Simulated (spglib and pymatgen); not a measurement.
Total pair distribution g(r) of the ideal crystal, all pairs weighted alike, broadened by a Gaussian of σ = 0.08 Å:

```
r (Å) | g(r)
      2.3 |  0.00
      2.4 |  0.01
      2.5 | # 0.12
      2.6 | ####### 0.84
      2.7 | ##################### 2.45
      2.8 | ############################## 3.56
      2.9 | ######################### 2.98
      3.0 | ########## 1.16
      3.1 | ### 0.33
      3.2 | #### 0.48
      3.3 | ##### 0.57
      3.4 | #### 0.52
      3.5 | ########### 1.34
      3.6 | ################## 2.10
      3.7 | ################ 1.92
      3.8 | ################ 1.94
      3.9 | ############# 1.53
      4.0 | ####### 0.80
      4.1 | ######## 0.97
      4.2 | ######## 0.91
      4.3 | ####### 0.81
      4.4 | ######## 0.92
      4.5 | ########### 1.25
      4.6 | ########### 1.29
      4.7 | ####### 0.78
      4.8 | ## 0.27
      4.9 | # 0.14
      5.0 | # 0.13
      5.1 | # 0.12
      5.2 | ## 0.23
      5.3 | #### 0.42
      5.4 | ####### 0.82
      5.5 | ############## 1.70
      5.6 | ################# 2.03
      5.7 | ############# 1.50
      5.8 | ########## 1.22
      5.9 | ######### 1.11
      6.0 | ###### 0.76
```

Which structure gives this pair distribution?
A) Ta5Si3, I4/mcm (No. 140), a = b = 9.9648 Å, c = 5.0981 Å, α = β = γ = 90.00°
B) TaI4, P-1 (No. 2), a = 7.3316 Å, b = 10.8689 Å, c = 11.0205 Å, α = 80.57°, β = 88.95°, γ = 74.94°
C) CdTe, Cmc2₁ (No. 36), a = 4.7211 Å, b = 8.0723 Å, c = 7.6369 Å, α = β = γ = 90.00°
D) TaTe2, C2/m (No. 12), a = 15.4009 Å, b = 11.0131 Å, c = 9.6346 Å, α = γ = 90.00°, β = 112.50°

D, TaTe2, C2/m (No. 12), a = 15.4009 Å, b = 11.0131 Å, c = 9.6346 Å, α = γ = 90.00°, β = 112.50°

Other candidates: Ta5Si3, DFT-relaxed, Materials Project mp-570287; CdTe, DFT-relaxed, Materials Project mp-685146; TaI4, DFT-relaxed, Materials Project mp-567537.

Coordinates from mp-1967 of the Materials Project (computed, not measured). Analysis: spglib and pymatgen, 0.01 Å.
